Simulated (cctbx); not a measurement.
**Eu3Mg2MnSb4: precision against data quality**

Space group P3m1 (no. 156), a = 4.9750 Å, b = 4.9750 Å, c = 15.3160 Å, α = 90.00°, β = 90.00°, γ = 120.00°.

```
atom  mult.    x    y       z  Ueq (Å²)
 Eu1      1  1/3  2/3  0.3145    0.0137
 Eu2      1  2/3  1/3  0.4981    0.0117
 Eu3      1  2/3  1/3  0.0024    0.0085
 Sb1      1  1/3  2/3  0.1131    0.0111
 Sb2      1  1/3  2/3  0.6145    0.0094
 Sb3      1    0    0  0.3831    0.0097
 Sb4      1    0    0  0.8827    0.0126
 Mn1      1    0    0  0.6837    0.0170
 Mg1      1  1/3  2/3  0.8124    0.0199
 Mg2      1    0    0  0.1824    0.0198
```

This is a model crystal, built by substitution and not relaxed, with assumed displacement parameters.

Five simulated data sets (cctbx; Mo Kα, λ = 0.71073 Å; 3 % proportional error) differ in resolution or exposure (noise floor 2 counts in the first three, 8 in the last two). Each is refined with the right model, isotropic at 1.1 Å and anisotropic otherwise. How do the figures of merit and the uncertainties move?

| d min (Å) | top counts | ⟨I/σ⟩ (unmerged, absences included) | unique | param. (scale apart) | Rint | R1 | GooF | largest s.u. xyz (fractional) | s.u. U of Mg1 (Å²) | largest error (Å) |
| --- | --- | --- | --- | --- | --- | --- | --- | --- | --- | --- |
| 1.1 | 70000 | 23.5 | 261 | 20 | 0.025 | 0.0075 | 0.94 | 0.00077 | 0.0009 | 0.0296 |
| 0.84 | 70000 | 21.7 | 537 | 30 | 0.023 | 0.0083 | 0.91 | 0.00088 | 0.0007 | 0.0167 |
| 0.6 | 70000 | 17.6 | 1372 | 30 | 0.025 | 0.0093 | 0.91 | 0.00050 | 0.0003 | 0.0032 |
| 0.75 | 300 | 1.1 | 749 | 30 | 0.380 | 0.0959 | 0.94 | 0.01715 | 0.0223 | 0.1777 |
| 0.75 | 3000 | 5.4 | 749 | 30 | 0.074 | 0.0369 | 0.94 | 0.00399 | 0.0042 | 0.0735 |

The number of reflections grows roughly as 1/d³: 261, 537 and 1372 here. R1 follows the noise rather than the truth: at 300 counts it is 0.0959, at 3000 counts 0.0369, while GooF is 0.94 and 0.94: the weights 1/σ² carry the noise. The s.u. of U (U11 where anisotropic) for Mg1 goes 0.0009, 0.0007, 0.0003 Å² with resolution and 0.0223, 0.0042 Å² with exposure.

Hardware for the 0.6 Å refinement: 0.75 s on 1 thread of Arm Neoverse N1, with other jobs on the host, peak memory 0.09 GiB.

[Logs are printed without paths, hosts, clocks, repeated set-up lines and the standing remarks that a program may print on its own settings, such as how far it seeks lower states.]
